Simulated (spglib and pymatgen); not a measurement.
Space group P2₁/c (No. 14); a = 4.9786 Å, b = 9.5893 Å, c = 7.1109 Å, α = 90.00°, β = 109.39°, γ = 90.00°

```tsv
atom	site	symmetry	x	y	z
Zn	4e	1	0.5259	0.0121	0.2500
Cu	4e	1	0.0946	0.7563	0.3904
F	4e	1	0.5880	0.3802	0.0667
F	4e	1	0.3400	0.8943	0.0007
F	4e	1	0.1261	0.4105	0.2195
F	4e	1	0.2313	0.1485	0.1508
F	4e	1	0.1269	0.6820	0.1501
```

Primitive lattice vectors (Å):
```
 4.9786   0.0000   0.0000
 0.0000   9.5893   0.0000
-2.3610   0.0000   6.7075
```

Question: Compute the reciprocal basis b1, b2, b3 (a_i·b_j = 2π δ_ij).

Answer: rows in 1/Å:
```
1.2620  0.0000  0.4442
0.0000  0.6552  0.0000
0.0000  0.0000  0.9367
```

Zone volume 0.7746 Å⁻³.

Question: How many irreducible k-points remain of a Γ-centred 5×3×4 mesh, with time reversal?

Answer: 22 of 60.

The structure is the DFT-relaxed one (GGA, GGA+U or r2SCAN) of Materials Project entry mp-1369804. (spglib and pymatgen; tolerance 0.01 Å.)
